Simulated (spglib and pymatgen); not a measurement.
Space group C2/m (No. 12); a = 10.949 Å, b = 4.008 Å, c = 6.950 Å, α = 90.00°, β = 127.52°, γ = 90.00°

| atom | site | symmetry | x | y | z |
|---|---|---|---|---|---|
| Y | 4i | m | 0.0726 | 0.5000 | 0.3004 |
| Si | 4i | m | 0.1424 | 0.0000 | 0.6826 |
| Re | 4i | m | 0.2073 | 0.0000 | 0.0925 |
| C | 2a | 2/m | 0.0000 | 0.0000 | 0.0000 |

Question: List all atoms of the conventional cell.

Answer: 14 atoms, in fractional coordinates:

```csv
atom,x,y,z
Y,0.0726,0.5000,0.3004
Y,0.4274,0.0000,0.6996
Y,0.5726,0.0000,0.3004
Y,0.9274,0.5000,0.6996
Si,0.1424,0.0000,0.6826
Si,0.3576,0.5000,0.3174
Si,0.6424,0.5000,0.6826
Si,0.8576,0.0000,0.3174
Re,0.2073,0.0000,0.0925
Re,0.2927,0.5000,0.9075
Re,0.7073,0.5000,0.0925
Re,0.7927,0.0000,0.9075
C,0.0000,0.0000,0.0000
C,0.5000,0.5000,0.0000
```

Coordinates from mp-1025205 of the Materials Project (computed, not measured). Worked out with spglib and pymatgen to 0.01 Å.
